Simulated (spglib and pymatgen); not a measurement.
## Yb₃CoSn₆: a form to analyse

```
CELL_PARAMETERS angstrom
      2.36605    -8.00598     0.00000
      2.36605     8.00598     0.00000
      0.00000     0.00000    13.27334
ATOMIC_POSITIONS crystal
  Yb 0.90181 0.09819 0.09767
  Yb 0.09819 0.90181 0.90233
  Yb 0.09819 0.90181 0.59767
  Yb 0.90181 0.09819 0.40233
  Yb 0.90192 0.09808 0.75000
  Yb 0.09808 0.90192 0.25000
  Co 0.29489 0.70511 0.25000
  Co 0.70511 0.29489 0.75000
  Sn 0.75521 0.24479 0.57065
  Sn 0.24479 0.75521 0.42935
  Sn 0.24479 0.75521 0.07065
  Sn 0.75521 0.24479 0.92935
  Sn 0.42668 0.57332 0.57686
  Sn 0.57332 0.42668 0.42314
  Sn 0.57332 0.42668 0.07686
  Sn 0.42668 0.57332 0.92314
  Sn 0.73133 0.26867 0.25000
  Sn 0.26867 0.73133 0.75000
  Sn 0.45374 0.54626 0.25000
  Sn 0.54626 0.45374 0.75000
```

Task: Convert this structure to an XYZ file.

Result: 
```xyz
20
Lattice="2.3661 -8.0060 0.0000 2.3661 8.0060 0.0000 0.0000 0.0000 13.2733" Properties=species:S:1:pos:R:3 pbc="T T T"
Yb     2.3661    -6.4338     1.2964
Yb     2.3661     6.4338    11.9769
Yb     2.3661     6.4338     7.9331
Yb     2.3661    -6.4338     5.3403
Yb     2.3661    -6.4355     9.9550
Yb     2.3661     6.4355     3.3183
Co     2.3661     3.2842     3.3183
Co     2.3661    -3.2842     9.9550
Sn     2.3661    -4.0864     7.5744
Sn     2.3661     4.0864     5.6989
Sn     2.3661     4.0864     0.9378
Sn     2.3661    -4.0864    12.3356
Sn     2.3661     1.1740     7.6569
Sn     2.3661    -1.1740     5.6165
Sn     2.3661    -1.1740     1.0202
Sn     2.3661     1.1740    12.2532
Sn     2.3661    -3.7040     3.3183
Sn     2.3661     3.7040     9.9550
Sn     2.3661     0.7407     3.3183
Sn     2.3661    -0.7407     9.9550
```

Coordinates from mp-569975 of the Materials Project (computed, not measured). Analysis: spglib and pymatgen, 0.01 Å.
